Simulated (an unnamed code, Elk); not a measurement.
**How far do independent atoms describe CuGe?**

The structure of CuGe used here is made up (a known structure type with other elements) and was relaxed beforehand with PBEsol. The aim is the Fourier transform of its all-electron density, F(hkl), set beside the sum over free spherical atoms that refinements use.

Calculated with Elk 11.2.3 (patched build); DFT, PBE, all-electron APW+lo, Dirac cores, scalar-relativistic bands, static density, no spin.

This account leaves out most program logs.

The structure was built from a prototype and need not be the compound's stable phase.

### 1. Set-up

Symmetry: P2_1/m, No. 11, monoclinic system. The conventional cell has a = 3.074 Å, b = 4.077 Å, c = 4.862 Å, α = 90.00°, β = 108.30°, γ = 90.00°. Ge has 7 Cu at 2.51 to 2.63 Å nearest. Cu has 7 Ge at 2.51 to 2.63 Å and 2 Cu at 2.52 to 2.53 Å nearest. Farther neighbours are not listed.

### 2. Ground state and structure factors

An all-electron density is needed, since X-rays see the cores too. Task 0 finds the density and task 195 Fourier-transforms it; tshift is off so that phases refer to the origin typed.

elk.in reads:

```
tasks
  0
  195

xctype
  20

spinpol
  .false.

rgkmax
  7.0

gmaxvr
  14.0

lmaxo
  7

lmaxapw
  8

swidth
  0.002

tshift
  .false.

ramdisk
  .false.

hmaxvr
  5.5

maxscl
  120

epspot
  1e-06

sppath
  './'

avec
  5.77417928882 -0.01327636477 0.63211614964
  0.01769351353 7.70485619997 0.00143652748
  1.91914743918 -0.00521424519 8.98477239642

atoms
  2
  'Ge.in'
  2
  0.6460219292 0.2500374449 0.7043892265   0.000000 0.000000 0.000000
  0.3539780708 0.7499625551 0.2956107735   0.000000 0.000000 0.000000
  'Cu.in'
  2
  0.0809540772 0.7500310438 0.8386004699   0.000000 0.000000 0.000000
  0.9190459228 0.2499689562 0.1613995301   0.000000 0.000000 0.000000

ngridk
  8 6 5
```

Started as:

```sh
OMP_NUM_THREADS=4 elk
```

Elapsed: 60 s, on 4 threads of Arm Neoverse V1, shared host; peak memory 0.17 GiB.

SFACRHO.OUT:

```text

h k l indices transformed by vhmat matrix:
   1.000000000       0.000000000       0.000000000    
   0.000000000       1.000000000       0.000000000    
   0.000000000       0.000000000       1.000000000    

      h      k      l  multipl.   |H|            Re(F)            Im(F)           |F|

      0      0      0      1   0.0000000       122.00000      0.95088256E-17   122.00000    
      0      0      1      2  0.72033676       11.707822      0.54176197E-14   11.707822    
      0      1      0      2  0.81548163     -0.32831509E-02  -0.0000000      0.32831509E-02
      0     -1     -1      2   1.0880189       9.9092571      -0.0000000       9.9092571    
      0      1     -1      2   1.0881202      -9.8916759      0.27088098E-14   9.8916759    
      1      0      0      2   1.1393375       10.139786     -0.14898454E-13   10.139786    
     -1      0     -1      2   1.1408140       11.167576      0.13544049E-13   11.167576    
     -1      1      0      2   1.4010983      -62.145380     -0.27088098E-14   62.145380    
     -1     -1      0      2   1.4011154       62.174828      0.81264295E-14   62.174828    
     -1     -1     -1      2   1.4022770      -62.670687     -0.81264295E-14   62.670687    
      1     -1      1      2   1.4023384       62.699321     -0.10835239E-13   62.699321    
      0      0      2      2   1.4406735      -61.769796      0.54176197E-14   61.769796    
     -1      0      1      2   1.5272503       47.718827      0.27088098E-14   47.718827    
     -1      0     -2      2   1.5305533       48.202205      -0.0000000       48.202205    
      0      2      0      2   1.6309633      -90.722354     -0.10052224E-15   90.722354    
      0      1      2      2   1.6553943      -64.056653      0.67720246E-14   64.056653    
      0      1     -2      2   1.6555273       64.066251      0.13544049E-14   64.066251    
      1     -1     -1      2   1.7312914      -58.568255      0.66027240E-14   58.568255
```

Elk indexes on the primitive cell of elk.in and gives |H| = 4π sin θ/λ in inverse bohr. Below, one row stands for each form hkl of the conventional cell (m members, Friedel mates merged), F is for one primitive cell and the density is static (no thermal factor). Free-atom factors are Waasmaier and Kirfel's, and R is Σm||F|−|F'||/Σm|F|.

```csv
hkl,m,sin θ/λ (Å⁻¹),"abs F, DFT",neutral atoms,diff.
001,2,0.108,11.708,11.825,-0.117
010,2,0.123,0.003,0.003,+0.000
011,4,0.164,9.909,9.473,+0.436
100,2,0.171,10.140,10.564,-0.425
1 0 -1,2,0.172,11.168,11.593,-0.425
110,4,0.211,62.145,62.503,-0.357
1 1 -1,4,0.211,62.671,63.033,-0.362
002,2,0.217,61.770,62.188,-0.419
101,2,0.230,47.719,47.899,-0.180
1 0 -2,2,0.230,48.202,48.390,-0.188
020,2,0.245,90.722,91.671,-0.949
012,4,0.249,64.057,64.853,-0.796
111,4,0.260,58.568,59.414,-0.846
1 1 -2,4,0.261,57.543,58.380,-0.836
```

### 3. The highest occupied states alone

An energy window below the Fermi level keeps the highest occupied states, to see at which angles they scatter; shallow core shells can lie inside it and anion s states outside. No new self-consistency is needed.

Changes to elk.in since step 2:

```diff
@@ -1,3 +1,2 @@
 tasks
-  0
   195
@@ -40,2 +39,5 @@
 
+wsfac
+  -0.147390 0.593610
+
 sppath
```

Started as:

```sh
OMP_NUM_THREADS=4 elk
```

Run time: 7 s. Hardware: 4 threads; peak memory 0.17 GiB; 12 s of CPU time.

States within 12 eV below the Fermi level hold 29.81 electrons; any levels below the window count with the cores, and a count that is not whole means the window cuts a band. Their amplitudes can exceed the total, where window and core parts have opposite phase:

```csv
hkl,sin θ/λ (Å⁻¹),"abs F, window","abs F, all"
001,0.108,8.484,11.708
010,0.123,0.003,0.003
011,0.164,11.098,9.909
100,0.171,12.002,10.140
1 0 -1,0.172,12.050,11.168
110,0.211,6.914,62.145
1 1 -1,0.211,6.875,62.671
002,0.217,6.072,61.770
101,0.230,0.937,47.719
1 0 -2,0.230,0.967,48.202
```

### 4. Another functional

The difference from free atoms is small, so it is set against the change that PBEsol makes.

Changes to elk.in since step 3:

```diff
@@ -1,2 +1,3 @@
 tasks
+  0
   195
@@ -4,3 +5,3 @@
 xctype
-  20
+  22
 
@@ -39,5 +40,2 @@
 
-wsfac
-  -0.147390 0.593610
-
 sppath
```

Started as:

```sh
OMP_NUM_THREADS=4 elk
```

It took 60 s on 4 threads; peak memory 0.17 GiB.

Against the first run R = 0.03 %; the largest change is -0.028 at 2 2 -1.

### 5. A coarser k-mesh

About half the k-points along each axis test the sampling.

Changes to elk.in since step 4:

```diff
@@ -5,3 +5,3 @@
 xctype
-  22
+  20
 
@@ -60,2 +60,2 @@
 ngridk
-  8 6 5
+  4 3 2
```

Started as:

```sh
OMP_NUM_THREADS=4 elk
```

Elapsed: 15 s, on 4 threads; peak memory 0.17 GiB; 38 s of CPU time.

Against the first run R = 0.02 %; the largest change is -0.059 at 020.

### 6. Basis size

The basis and the expansions that go with it are enlarged, to see whether the differences are converged.

Changes to elk.in since step 5:

```diff
@@ -11,12 +11,12 @@
 rgkmax
-  7.0
+  8.5
 
 gmaxvr
-  14.0
+  18.0
 
 lmaxo
-  7
+  9
 
 lmaxapw
-  8
+  10
 
@@ -60,2 +60,2 @@
 ngridk
-  4 3 2
+  8 6 5
```

Started as:

```sh
OMP_NUM_THREADS=4 elk
```

The job ended after 2.4 min (4 threads; peak memory 0.26 GiB).

Against the first run R = 0.01 %; the largest change is -0.010 at 1 0 -4.

### 7. Settings against the effect

| run | R against the first run (%) | R against neutral atoms, low angle (%) | wall time |
| --- | --- | --- | --- |
| PBE, rgkmax 7 | 0.00 | 1.24 | 60 s |
| PBEsol | 0.03 | 1.27 | 60 s |
| k-mesh 4×3×2 | 0.02 | 1.25 | 15 s |
| rgkmax 8.5 with larger expansions | 0.01 | 1.24 | 2.4 min |

### 8. Results

```yaml
r_against_neutral_atoms_sin_theta_lambda_0p3_a_minus1: 1.24 %
r_against_neutral_atoms_0p3_to_0p64_a_minus1: 0.30 %
```

In words: Independent neutral atoms miss the calculated amplitudes by R = 1.24 % below 0.3 Å⁻¹ and 0.30 % from there to 0.64 Å⁻¹; by shells, 1.00 % below 0.15 Å⁻¹ (1 form), 1.25 % 0.15 to 0.3 (15 forms), 0.37 % 0.3 to 0.45 (36 forms), 0.26 % above 0.45 (94 forms). Bonding, aspherical density and the tables' own atoms all enter these figures, and the runs don't part them. The largest change of an amplitude is -0.95 electrons, at 020. The window's part falls from 29.8 electrons at the origin to at most 4.94 between 0.45 and 0.64 Å⁻¹, where compact states inside the window still scatter. Below 0.3 Å⁻¹ the changes that finished (PBEsol, k-mesh 4×3×2 and rgkmax 8.5 with larger expansions) move F by R = 0.03 % at most, against the 1.24 % that separates it from free atoms. These runs have no spin, though d or f shells may be open. Part of the difference isn't bonding: the tables are fits to free atoms and ions calculated by other methods than this functional. Thermal motion, anomalous dispersion and extinction are left out.

[Logs are printed without paths, hosts, clocks, repeated set-up lines and the standing remarks that a program may print on its own settings, such as how far it seeks lower states.]

[Hosts, paths, dates, database ids (printed as entryN), source tags and the programs' standing remarks are cut or masked in the printed files.]
